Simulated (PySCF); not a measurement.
Gas-phase reaction: N + 4 SiBr2 ⇌ Si2N + 2 SiBr4

Energies from PySCF, thermal terms from the rigid-rotor harmonic-oscillator model, ideal gas at 1 bar. 'Table' is the NASA 1993 thermochemical table (part measured, part estimated). After a fit of one offset per element over all species, the range-separated, M06-2X, PBE0/def2-QZVP and CCSD(T)/def2-TZVPP enthalpies, where run, lie to one side of the table for Si2N (-17 kJ/mol): a fault of the table's entry, another state or a shared error of the levels is possible; this was not checked at source. † marks an energy on the PBE0/def2-TZVP geometry and frequencies; other levels use their own. 6-31G* has spherical d functions here. Open shells (unrestricted): N (multiplicity 4), Si2N (multiplicity 2); the rest are closed-shell singlets. Spin-orbit splitting is ignored; it lowers the true energy and changes the entropy of Si2N. B3LYP is the form with VWN-RPA correlation. Br: all electrons, no relativistic terms. The table's entry may be an old estimate for SiBr2, Si2N, SiBr4 (not checked at source).

| level | ΔH°(298 K), kJ |
|---|---|
| table | -696.9 |
| B3LYP/6-31G* | -606.7 |
| BLYP/def2-TZVP† | -615.8 |
| M06-2X/def2-TZVP† | ___ |
| PBE/def2-TZVP† | ___ |
| PBE0/def2-QZVP† | ___ |
| PBE0/def2-SVP† | -670.8 |
| r2SCAN/def2-TZVP† | ___ |

Fill in the missing entries.


- M06-2X/def2-TZVP†, ΔH°(298 K), kJ: -674.5
- PBE/def2-TZVP†, ΔH°(298 K), kJ: -683.3
- PBE0/def2-QZVP†, ΔH°(298 K), kJ: -687.8
- r2SCAN/def2-TZVP†, ΔH°(298 K), kJ: -711.0
